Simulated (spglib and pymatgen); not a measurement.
Space group Pnma (No. 62); a = 5.5218 Å, b = 7.7525 Å, c = 5.4670 Å, α = 90.00°, β = 90.00°, γ = 90.00°

| atom | site | symmetry | x | y | z |
|---|---|---|---|---|---|
| Pr | 4c | .m. | 0.0416 | 0.2500 | 0.9910 |
| Cr | 4b | -1 | 0.0000 | 0.0000 | 0.5000 |
| O | 4c | .m. | 0.4840 | 0.2500 | 0.0776 |
| O | 8d | 1 | 0.2126 | 0.5414 | 0.2123 |

Problem. Generate every atomic position in the conventional cell.

Solution. 20 atoms, in fractional coordinates:

```csv
atom,x,y,z
Pr,0.0417,0.2500,0.9910
Pr,0.4583,0.7500,0.4910
Pr,0.5417,0.2500,0.5090
Pr,0.9583,0.7500,0.0090
Cr,0.0000,0.0000,0.5000
Cr,0.0000,0.5000,0.5000
Cr,0.5000,0.0000,0.0000
Cr,0.5000,0.5000,0.0000
O,0.0160,0.7500,0.5776
O,0.4840,0.2500,0.0776
O,0.5160,0.7500,0.9224
O,0.9840,0.2500,0.4224
O,0.2126,0.5414,0.2123
O,0.2126,0.9586,0.2123
O,0.2874,0.0414,0.7123
O,0.2874,0.4586,0.7123
O,0.7126,0.5414,0.2877
O,0.7126,0.9586,0.2877
O,0.7874,0.0414,0.7877
O,0.7874,0.4586,0.7877
```

Structure: Materials Project mp-1105822, relaxed with DFT. Analysis: spglib and pymatgen, 0.01 Å.
